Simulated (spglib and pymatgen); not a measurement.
Space group R-3m, hexagonal axes (No. 166); a = b = 4.9185 Å, c = 13.2667 Å, α = β = 90.00°, γ = 120.00°

```tsv
atom	site	symmetry	x	y	z
Tb	6c	3m	0.0000	0.0000	0.1192
Co	9e	.2/m	0.0000	0.5000	0.0000
Ni	3b	-3m	0.0000	0.0000	0.5000
```

### Question
Generate every atomic position in the conventional cell.

### Answer
18 atoms, in fractional coordinates:

```tsv
atom	x	y	z
Tb	0.0000	0.0000	0.1192
Tb	0.0000	0.0000	0.8808
Tb	0.3333	0.6667	0.5475
Tb	0.3333	0.6667	0.7859
Tb	0.6667	0.3333	0.2141
Tb	0.6667	0.3333	0.4525
Co	0.0000	0.5000	0.0000
Co	0.1667	0.3333	0.3333
Co	0.1667	0.8333	0.3333
Co	0.3333	0.1667	0.6667
Co	0.5000	0.0000	0.0000
Co	0.5000	0.5000	0.0000
Co	0.6667	0.8333	0.3333
Co	0.8333	0.1667	0.6667
Co	0.8333	0.6667	0.6667
Ni	0.0000	0.0000	0.5000
Ni	0.3333	0.6667	0.1667
Ni	0.6667	0.3333	0.8333
```

Structure: Materials Project mp-1217693, relaxed with DFT. By spglib and pymatgen, symprec 0.01 Å.
